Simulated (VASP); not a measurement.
# LaIr5: cell size against the level of theory, part 2 of 3

Aim: relax LaIr5 at several levels and hold each cell against experiment. The start is a cell from a database of measured crystal structures.

VASP 6.6.1, plane waves and PAW; the level of theory is named at each step.

Still holding for the runs below: The k-mesh is coarse for a metal.

So far. Step 2 (Relaxation with PBEsol): It ends with forces that vanish by symmetry and a pressure of 0.00 GPa. The volume lies -0.7 % from that of the database's start, which holds the thermal and zero-point expansion of its experiment. The conventional cell has a = 5.311 and c = 4.301 Å.

**3. Relaxation with LDA**

This step: LDA; plane waves and PAW (La, Ir) (VASP 6.6.1).

LDA, the lowest rung, knows the local density alone.

INCAR

```
SYSTEM = LaIr5
PREC = Accurate
ENCUT = 520
EDIFF = 1E-06
NELM = 100
ISMEAR = -1
SIGMA = 0.05
LREAL = .FALSE.
ALGO = Normal
GGA = CA
NBANDS = 34
LASPH = .TRUE.
LORBIT = 11
LWAVE = .FALSE.
LCHARG = .FALSE.
KPAR = 2
IBRION = 2
NSW = 60
ISIF = 3
EDIFFG = -0.01
```

POSCAR

```
LaIr5
1.0
    5.3850000000      0.0000000000      0.0000000000
   -2.6925000000      4.6635467994      0.0000000000
    0.0000000000      0.0000000000      4.2130000000
La Ir
1 5
Direct
    0.0000000000      0.0000000000      0.0000000000
    0.5000000000      0.0000000000      0.5000000000
    0.5000000000      0.5000000000      0.5000000000
    0.0000000000      0.5000000000      0.5000000000
    0.3333333333      0.6666666667      0.0000000000
    0.6666666667      0.3333333333      0.0000000000
```

KPOINTS

```
Automatic mesh
0
Gamma
4 4 5
0 0 0
```

Potentials, in the order of the species: La and Ir (PBE family, release 64).

Command:

```sh
> mpirun -np 2 vasp_std
```

Output:

```text
[banner, memory and clock lines left out]
running    2 mpi-ranks, on    1 nodes
 distrk:  each k-point on    1 cores,    2 groups
 distr:  one band on    1 cores,    1 groups

 POSCAR found type information on POSCAR LaIr
 POSCAR found :  2 types and       6 ions
 [... a notice as in an earlier step ...]

 LDA part: xc-table for (Slater(with rela. corr.)+CA(PZ))
 , standard interpolation
 POSCAR, INCAR and KPOINTS ok, starting setup
 FFT: planning ... GRIDC
 FFT: planning ... GRID_SOFT
 FFT: planning ... GRID
 WAVECAR not read
 entering main loop
       N       E                     dE             d eps       ncg     rms          rms(c)
DAV:   1     0.532279130902E+03    0.53228E+03   -0.23185E+04   848   0.226E+03
DAV:   2     0.377950532543E+02   -0.49448E+03   -0.47376E+03   912   0.491E+02
DAV:   3    -0.468989276198E+02   -0.84694E+02   -0.80044E+02  1070   0.189E+02
DAV:   4    -0.620404160479E+02   -0.15141E+02   -0.13987E+02  1494   0.602E+01
DAV:   5    -0.644045445809E+02   -0.23641E+01   -0.22885E+01  1328   0.193E+01    0.342E+01
DAV:   6    -0.605295563006E+02    0.38750E+01   -0.11861E+02  1536   0.100E+02    0.125E+01
DAV:   7    -0.597923900596E+02    0.73717E+00   -0.20679E+01  1524   0.444E+01    0.851E+00
DAV:   8    -0.589493513404E+02    0.84304E+00   -0.42983E+00  1534   0.206E+01    0.517E+00
DAV:   9    -0.588192251889E+02    0.13013E+00   -0.35038E+00  1326   0.136E+01    0.203E+00
DAV:  10    -0.586843990073E+02    0.13483E+00   -0.14323E+00  1486   0.110E+01    0.368E-01
DAV:  11    -0.586866765130E+02   -0.22775E-02   -0.42065E-02  1318   0.152E+00    0.169E-01
DAV:  12    -0.586870461214E+02   -0.36961E-03   -0.46514E-03  1460   0.342E-01    0.127E-01
DAV:  13    -0.586868770845E+02    0.16904E-03   -0.10913E-03  1304   0.299E-01    0.505E-02
DAV:  14    -0.586868660390E+02    0.11046E-04   -0.16181E-04  1526   0.900E-02    0.806E-03
DAV:  15    -0.586868658514E+02    0.18751E-06   -0.13224E-05  1336   0.257E-02    0.511E-03
DAV:  16    -0.586868659392E+02   -0.87711E-07   -0.86175E-07   672   0.103E-02
   1 F= -.58686866E+02 E0= -.58652089E+02  d E =-.586869E+02
 curvature:   0.00 expect dE= 0.000E+00 dE for cont linesearch  0.000E+00
 trial: gam= 0.00000 g(F)=  0.875E-47 g(S)=  0.212E+00 ort = 0.000E+00 (trialstep = 0.100E+01)
 search vector abs. value=  0.212E+00
 bond charge predicted
       N       E                     dE             d eps       ncg     rms          rms(c)
DAV:   1    -0.597856595250E+02   -0.10988E+01   -0.46330E+01   974   0.673E+01    0.950E+00
DAV:   2    -0.588312348214E+02    0.95442E+00   -0.46622E+00  1224   0.247E+01    0.213E+00
DAV:   3    -0.587248116512E+02    0.10642E+00   -0.41131E-01  1378   0.567E+00    0.130E+00
DAV:   4    -0.587136636506E+02    0.11148E-01   -0.26058E-01  1468   0.474E+00    0.101E+00
DAV:   5    -0.586954480121E+02    0.18216E-01   -0.93373E-02  1550   0.282E+00    0.287E-01
DAV:   6    -0.586952932513E+02    0.15476E-03   -0.61663E-03  1272   0.597E-01    0.246E-01
DAV:   7    -0.586956432327E+02   -0.34998E-03   -0.48365E-03  1326   0.627E-01    0.805E-02
DAV:   8    -0.586955179003E+02    0.12533E-03   -0.82742E-04  1408   0.262E-01    0.298E-02
DAV:   9    -0.586955209382E+02   -0.30379E-05   -0.16928E-04  1544   0.879E-02    0.136E-02
DAV:  10    -0.586955211740E+02   -0.23580E-06   -0.84671E-06  1232   0.217E-02
   2 F= -.58695521E+02 E0= -.58664422E+02  d E =-.865523E-02
[...]
3 F= -.58747128E+02 E0= -.58714152E+02  d E =-.602618E-01
[...]
4 F= -.58716715E+02 E0= -.58683695E+02  d E =0.304131E-01
[...]
5 F= -.58769340E+02 E0= -.58737104E+02  d E =-.222124E-01
[...]
6 F= -.58769343E+02 E0= -.58737108E+02  d E =-.222151E-01
[...]
7 F= -.58768375E+02 E0= -.58735795E+02  d E =0.968133E-03
 trial-energy change:    0.000968  1 .order    0.000973   -0.002594    0.004540
 step:   0.2903(harm=  0.2895)  dis= 0.00000  next Energy=   -58.769816 (dE=-0.473E-03)
 bond charge predicted
       N       E                     dE             d eps       ncg     rms          rms(c)
DAV:   1    -0.587762530867E+02   -0.78783E-02   -0.25133E-01   954   0.493E+00    0.625E-01
DAV:   2    -0.587705175912E+02    0.57355E-02   -0.25485E-02  1130   0.182E+00    0.202E-01
DAV:   3    -0.587699716352E+02    0.54596E-03   -0.33685E-03  1436   0.494E-01    0.111E-01
DAV:   4    -0.587698952780E+02    0.76357E-04   -0.15429E-03  1462   0.374E-01    0.838E-02
DAV:   5    -0.587698106979E+02    0.84580E-04   -0.48039E-04  1558   0.205E-01    0.210E-02
DAV:   6    -0.587698076799E+02    0.30180E-05   -0.35492E-05  1262   0.431E-02    0.169E-02
DAV:   7    -0.587698092985E+02   -0.16186E-05   -0.31442E-05  1340   0.467E-02    0.751E-03
DAV:   8    -0.587698087944E+02    0.50406E-06   -0.31446E-06   846   0.169E-02
   8 F= -.58769809E+02 E0= -.58737455E+02  d E =-.466021E-03
 curvature:  -0.19 expect dE=-0.330E-05 dE for cont linesearch -0.297E-09
 trial: gam=-0.03072 g(F)=  0.919E-48 g(S)=  0.174E-04 ort =-0.259E-05 (trialstep = 0.695E+00)
 search vector abs. value=  0.216E-04
 reached required accuracy - stopping structural energy minimisation
```

Wall time 77 s (2 MPI ranks of Intel Xeon 6975P-C (Granite Rapids), shared host); peak memory 0.4 GiB.

OUTCAR, selected parts (step 3):

```text
The static configuration has the point symmetry D_6h.

 Found     12 irreducible k-points:

   NELECT =      56.0000    total number of electrons

 E-fermi :   8.9344

 k-point     1 :       0.0000    0.0000    0.0000
  band No.  band energies     occupation
    ...
     23       8.1134      2.00000
     24       8.1134      2.00000
     25       8.2773      2.00000
     26       8.7106      1.97750
     27       8.7106      1.97750
     28       9.8478      0.00000
     29      10.4669      0.00000
     30      10.9659      0.00000
     31      10.9659      0.00000
     32      11.1409      0.00000
    ...

 k-point     2 :       0.2500   -0.0000    0.0000
  band No.  band energies     occupation
    ...
     24       8.0617      2.00000
     25       8.1724      2.00000
     26       8.4753      1.99979
     27       8.5355      1.99932
     28       8.6766      1.98853
     29       9.1974      0.01035
     30       9.3058      0.00119
     31      10.4252      0.00000
     32      10.9640      0.00000
     33      11.9817      0.00000
    ...

  Total        0.0029600      0.0029600      0.0462957      0.0000000      0.0000000      0.0000000
  in kB        0.0456096      0.0456096      0.7133484      0.0000000      0.0000000      0.0000000
  external PRESSURE =       0.2681892 kB  Pullay stress =       0.0000000 kB

  energy-cutoff  :      520.00
  volume of cell :      103.98
      direct lattice vectors                 reciprocal lattice vectors
     5.290012378 -0.000000000  0.000000000     0.189035475  0.109139682 -0.000000000
    -2.645006189  4.581285106 -0.000000000     0.000000000  0.218279364 -0.000000000
     0.000000000  0.000000000  4.290476079     0.000000000  0.000000000  0.233074368

 POSITION                                       TOTAL-FORCE (eV/Angst)
 -----------------------------------------------------------------------------------
      0.00000      0.00000     -0.00000         0.000000      0.000000      0.000000
      2.64501     -0.00000      2.14524         0.000000     -0.000000      0.000000
      1.32250      2.29064      2.14524         0.000000     -0.000000      0.000000
     -1.32250      2.29064      2.14524         0.000000      0.000000      0.000000
     -0.00000      3.05419     -0.00000         0.000000     -0.000000     -0.000000
      2.64501      1.52710     -0.00000        -0.000000      0.000000      0.000000
 -----------------------------------------------------------------------------------
    total drift:                               -0.000000     -0.000000     -0.000000

  FREE ENERGIE OF THE ION-ELECTRON SYSTEM (eV)
  ---------------------------------------------------
  free  energy   TOTEN  =       -58.7698087944 eV

  energy  without entropy=      -58.7051018866  energy(sigma->0) =      -58.73745534

 total charge
# of ion       s       p       d       f       tot
--------------------------------------------------
    1        2.055   5.623   0.758   0.204   8.641
    2        0.734   0.668   7.018   0.000   8.419
    3        0.734   0.668   7.018   0.000   8.419
    4        0.734   0.668   7.018   0.000   8.419
    5        0.708   0.609   7.098   0.000   8.416
    6        0.708   0.609   7.098   0.000   8.416
--------------------------------------------------
tot          5.674   8.845  36.008   0.204  50.731

[... 8 parts as in an earlier step ...]

[... 5 further parts left out ...]
```

CONTCAR:

```
LaIr5
   1.00000000000000
     5.2900123780543247   -0.0000000000000000    0.0000000000000000
    -2.6450061890271623    4.5812851057488704   -0.0000000000000000
     0.0000000000000000    0.0000000000000000    4.2904760786860674
  La              Ir
     1     5
Direct
     0.0000000000000000    0.0000000000000000    0.0000000000000000
     0.5000000000000000    0.0000000000000000    0.5000000000000000
     0.5000000000000000    0.5000000000000000    0.5000000000000000
     0.0000000000000000    0.5000000000000000    0.5000000000000000
     0.3333333332999970    0.6666666667000030    0.0000000000000000
     0.6666666667000030    0.3333333332999970    0.0000000000000000
```

The PAW data sets were made with PBE, though LDA sets exist; this is a small mismatch.

The steps of the relaxation:

| step | energy less that of the first step (eV) | largest force (eV/Å) | pressure (GPa) | volume (Å³) |
| --- | --- | --- | --- | --- |
| 1 | 0.0000 | 0.0000 | -2.88 | 105.80 |
| 2 | -0.0087 | 0.0000 | 8.16 | 100.97 |
| 3 | -0.0603 | 0.0000 | 2.64 | 103.21 |
| 4 | -0.0298 | 0.0000 | -2.21 | 104.57 |
| 5 | -0.0825 | 0.0000 | 0.52 | 103.76 |
| 6 | -0.0825 | 0.0000 | 0.56 | 103.75 |
| 7 | -0.0815 | 0.0000 | -0.90 | 104.38 |
| 8 | -0.0829 | 0.0000 | 0.03 | 103.98 |

| conventional cell, symmetrised | before | after | change |
| --- | --- | --- | --- |
| a (Å) | 5.385 | 5.290 | -1.8 % |
| b (Å) | 5.385 | 5.290 | -1.8 % |
| c (Å) | 4.213 | 4.290 | +1.8 % |
| volume (Å³/atom) | 17.63 | 17.33 | -1.7 % |

The relaxed structure:

```xyz
6
Lattice="5.2900 0.0000 0.0000 -2.6450 4.5813 0.0000 0.0000 0.0000 4.2905" Properties=species:S:1:pos:R:3 pbc="T T T"
La    0.0000    0.0000    0.0000
Ir    2.6450    0.0000    2.1452
Ir    1.3225    2.2906    2.1452
Ir   -1.3225    2.2906    2.1452
Ir    0.0000    3.0542    0.0000
Ir    2.6450    1.5271    0.0000
```

Numbers from this step:

- free energy (TOTEN): -58.7698 eV
- energy at zero smearing: -58.7375 eV
- Fermi energy: 8.934 eV
- pressure: 0.02682 GPa
- SCF cycles over all ionic steps: 76

It ends at 17.33 Å³/atom, -1.7 % from the start, with 0.03 GPa left. The conventional cell has a = 5.290 and c = 4.290 Å.

**4. Relaxation with PBE**

This step: PBE; plane waves and PAW (La, Ir) (VASP 6.6.1).

PBE, the usual starting point, adds the gradient of the density.

Edit INCAR of step 3 so:

```diff
@@ -9,3 +9,3 @@
 ALGO = Normal
-GGA = CA
+GGA = PE
 NBANDS = 34
```

POSCAR is that of step 3.

KPOINTS is that of step 3.

Command:

```sh
> mpirun -np 2 vasp_std
```

Output:

```text
[banner, memory and clock lines left out]
running    2 mpi-ranks, on    1 nodes
[...]
LDA part: xc-table for (Slater+PW92), standard interpolation
 POSCAR, INCAR and KPOINTS ok, starting setup
[...]
entering main loop
       N       E                     dE             d eps       ncg     rms          rms(c)
DAV:   1     0.541682377786E+03    0.54168E+03   -0.23231E+04   848   0.226E+03
DAV:   2     0.467466214078E+02   -0.49494E+03   -0.47379E+03   912   0.490E+02
DAV:   3    -0.372569300768E+02   -0.84004E+02   -0.79520E+02  1052   0.189E+02
DAV:   4    -0.529048570668E+02   -0.15648E+02   -0.14435E+02  1502   0.598E+01
[...]
DAV:  14    -0.506871895314E+02   -0.33977E-05   -0.31969E-05  1430   0.393E-02    0.876E-03
DAV:  15    -0.506871875183E+02    0.20131E-05   -0.57029E-06  1072   0.181E-02    0.402E-03
DAV:  16    -0.506871870483E+02    0.46996E-06   -0.70218E-07   684   0.891E-03
   1 F= -.50687187E+02 E0= -.50653397E+02  d E =-.506872E+02
[... from here on, the cycles between the ionic steps are left out ...]
   2 F= -.50181332E+02 E0= -.50142951E+02  d E =0.505855E+00
   3 F= -.50797827E+02 E0= -.50762319E+02  d E =-.110640E+00
   4 F= -.50798004E+02 E0= -.50762516E+02  d E =-.110817E+00
   5 F= -.50820239E+02 E0= -.50786935E+02  d E =-.222352E-01
   6 F= -.50820488E+02 E0= -.50787085E+02  d E =-.224839E-01
   7 F= -.50820286E+02 E0= -.50786978E+02  d E =0.202258E-03
   8 F= -.50820555E+02 E0= -.50787184E+02  d E =-.666270E-04
[...]
reached required accuracy - stopping structural energy minimisation
```

Elapsed: 91 s, on 2 MPI ranks; peak memory 0.48 GiB; 2.9 min of CPU time.

OUTCAR, selected parts (step 4):

```text
  Total        0.0081850      0.0081850      0.0079261      0.0000000      0.0000000      0.0000000
  in kB        0.1206860      0.1206860      0.1168683      0.0000000      0.0000000      0.0000000
  external PRESSURE =       0.1194134 kB  Pullay stress =       0.0000000 kB

 POSITION                                       TOTAL-FORCE (eV/Angst)
 -----------------------------------------------------------------------------------
     -0.00000      0.00000     -0.00000        -0.000000      0.000000      0.000000
      2.68714      0.00000      2.17207        -0.000000     -0.000000      0.000000
      1.34357      2.32713      2.17207        -0.000000     -0.000000      0.000000
     -1.34357      2.32713      2.17207        -0.000000      0.000000      0.000000
     -0.00000      3.10284     -0.00000         0.000000     -0.000000      0.000000
      2.68714      1.55142     -0.00000        -0.000000      0.000000     -0.000000
 -----------------------------------------------------------------------------------
    total drift:                               -0.000000     -0.000000     -0.000000

  FREE ENERGIE OF THE ION-ELECTRON SYSTEM (eV)
  ---------------------------------------------------
  free  energy   TOTEN  =       -50.8205545392 eV

  energy  without entropy=      -50.7538131630  energy(sigma->0) =      -50.78718385

[... 2 parts as in an earlier step ...]

[... 2 further parts left out ...]
[key lines of the parts left out:]
E-fermi :   8.5915
```

The steps of the relaxation:

```csv
step,energy less that of the first step (eV),largest force (eV/Å),pressure (GPa),volume (Å³)
1,0.0000,0.0000,7.77,105.80
2,0.5059,0.0000,-16.92,119.36
3,-0.1106,0.0000,-1.34,109.65
4,-0.1108,0.0000,-1.05,109.51
5,-0.1331,0.0000,-0.09,108.68
6,-0.1333,0.0000,-0.20,108.75
7,-0.1331,0.0000,0.41,108.47
8,-0.1334,0.0000,0.01,108.66
```

```csv
"conventional cell, symmetrised",before,after,change
a (Å),5.385,5.374,-0.2 %
b (Å),5.385,5.374,-0.2 %
c (Å),4.213,4.344,+3.1 %
volume (Å³/atom),17.63,18.11,+2.7 %
```

Final coordinates:

```
La Ir
1.0
     5.37428    0.00000    0.00000
    -2.68714    4.65426    0.00000
     0.00000    0.00000    4.34414
La Ir
1 5
Direct
  0.00000 0.00000 0.00000
  0.50000 0.00000 0.50000
  0.50000 0.50000 0.50000
  0.00000 0.50000 0.50000
  0.33333 0.66667 0.00000
  0.66667 0.33333 0.00000
```

It ends at 18.11 Å³/atom, +2.7 % from the start, with 0.01 GPa left. The conventional cell has a = 5.374 and c = 4.344 Å.

**5. Relaxation with r2SCAN**

This step: r2SCAN; plane waves and PAW (La, Ir) (VASP 6.6.1).

r2SCAN adds the kinetic-energy density, costs more than a GGA and is run with LASPH.

Edit INCAR of step 4 so:

```diff
@@ -9,5 +9,5 @@
 ALGO = Normal
-GGA = PE
+METAGGA = R2SCAN
+LASPH = .TRUE.
 NBANDS = 34
-LASPH = .TRUE.
 LORBIT = 11
```

POSCAR is that of step 4.

KPOINTS is that of step 4.

Command:

```sh
> mpirun -np 2 vasp_std
```

Output:

```text
[banner, memory and clock lines left out]
running    2 mpi-ranks, on    1 nodes
[...]
[... a notice as in an earlier step ...]

 LDA part: xc-table for (None), standard interpolation
 POSCAR, INCAR and KPOINTS ok, starting setup
[...]
entering main loop
       N       E                     dE             d eps       ncg     rms          rms(c)
DAV:   1     0.306113697787E+03    0.30611E+03   -0.24118E+04   848   0.233E+03
DAV:   2    -0.203437500567E+03   -0.50955E+03   -0.48563E+03   912   0.497E+02
DAV:   3    -0.290989448203E+03   -0.87552E+02   -0.83476E+02  1056   0.193E+02
DAV:   4    -0.308601634217E+03   -0.17612E+02   -0.16741E+02  1544   0.633E+01
[...]
DAV:  13    -0.293463696075E+03   -0.15229E-03   -0.31370E-04  1216   0.134E-01    0.261E-02
DAV:  14    -0.293463680817E+03    0.15259E-04   -0.94356E-05  1502   0.760E-02    0.723E-03
DAV:  15    -0.293463680002E+03    0.81441E-06   -0.72236E-06  1120   0.178E-02
   1 F= -.29346368E+03 E0= -.29343442E+03  d E =-.293464E+03
[... from here on, the cycles between the ionic steps are left out ...]
   2 F= -.29325270E+03 E0= -.29322204E+03  d E =0.210982E+00
   3 F= -.29351856E+03 E0= -.29348766E+03  d E =-.548773E-01
   4 F= -.29354067E+03 E0= -.29351252E+03  d E =-.221160E-01
   5 F= -.29354229E+03 E0= -.29351386E+03  d E =-.237340E-01
   6 F= -.29354091E+03 E0= -.29351255E+03  d E =0.138104E-02
   7 F= -.29354269E+03 E0= -.29351429E+03  d E =-.397577E-03
[...]
reached required accuracy - stopping structural energy minimisation
```

Elapsed: 4.8 min, on 2 MPI ranks; peak memory 0.51 GiB; 9.6 min of CPU time.

Parts of OUTCAR (step 5):

```text
  Total        0.0171895      0.0171895      0.0162658     -0.0000000      0.0000000      0.0000000
  in kB        0.2568562      0.2568562      0.2430535     -0.0000000      0.0000000      0.0000000
  external PRESSURE =       0.2522553 kB  Pullay stress =       0.0000000 kB

 POSITION                                       TOTAL-FORCE (eV/Angst)
 -----------------------------------------------------------------------------------
     -0.00000      0.00000      0.00000         0.000000      0.000000      0.000000
      2.67565      0.00000      2.16174         0.000000      0.000000      0.000000
      1.33783      2.31718      2.16174         0.000000      0.000000      0.000000
     -1.33783      2.31718      2.16174         0.000000      0.000000      0.000000
     -0.00000      3.08958      0.00000        -0.000000      0.000000      0.000000
      2.67565      1.54479      0.00000         0.000000     -0.000000      0.000000
 -----------------------------------------------------------------------------------
    total drift:                                0.000000     -0.000000     -0.000000

  FREE ENERGIE OF THE ION-ELECTRON SYSTEM (eV)
  ---------------------------------------------------
  free  energy   TOTEN  =      -293.5426889468 eV

  energy  without entropy=     -293.4858814601  energy(sigma->0) =     -293.51428520

[... 2 parts as in an earlier step ...]

[... 2 further parts left out ...]
[key lines of the parts left out:]
E-fermi :   8.6554
```

(Continued in part 3 of 3.)

[Lines on the potential files, build, host, timing and source positions are cut from VASP's logs without a mark.]

[Logs are printed without paths, hosts, clocks, repeated set-up lines and the standing remarks that a program may print on its own settings, such as how far it seeks lower states.]

[Hosts, paths, dates, database ids (printed as entryN), source tags and the programs' standing remarks are cut or masked in the printed files.]

[A measured line is paired with the nearest computed mode of its activity, which favours agreement.]

[In band tables of VASP the shares of atoms and orbitals are scaled to a sum of 1 inside the atoms' spheres.]
